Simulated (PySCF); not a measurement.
C₄H₁₃Al₂N, SMILES [CH3][Al]([CH3])[NH][Al]([CH3])[CH3] (GFN2-xTB optimised geometry):

```
20

Al    -1.163     1.241    -0.180
C     -1.243     3.166     0.352
C     -2.714     0.221    -0.902
N      0.426     0.393     0.000
Al     1.246    -1.220     0.000
C      0.140    -2.878     0.005
C      3.245    -1.220     0.000
H     -0.527     3.785    -0.199
H     -1.022     3.316     1.414
H     -2.234     3.590     0.171
H     -3.665     0.502    -0.442
H     -2.571    -0.852    -0.739
H     -2.840     0.359    -1.980
H      1.146     1.104     0.157
H      0.734    -3.785     0.155
H     -0.618    -2.851     0.794
H     -0.404    -3.006    -0.936
H      3.659    -0.698    -0.869
H      3.665    -0.725     0.882
H      3.652    -2.235    -0.016
```

Level of theory: CAM-B3LYP/def2-SVP (PySCF).

What are the frontier orbital energies and the dipole moment?

HOMO-2 -8.94 eV, HOMO-1 -8.81 eV, HOMO -8.56 eV, LUMO 0.78 eV, LUMO+1 1.15 eV; dipole moment 0.60 D.

Meta-Löwdin charges at CAM-B3LYP/def2-SVP: Al1 0.84, C2 -0.59, C3 -0.59, N4 -0.77, Al5 0.84, C6 -0.59, C7 -0.59, H8 0.10, H9 0.11, H10 0.10, H11 0.10, H12 0.11, H13 0.11, H14 0.21, H15 0.10, H16 0.11, H17 0.11, H18 0.11, H19 0.10, H20 0.10.
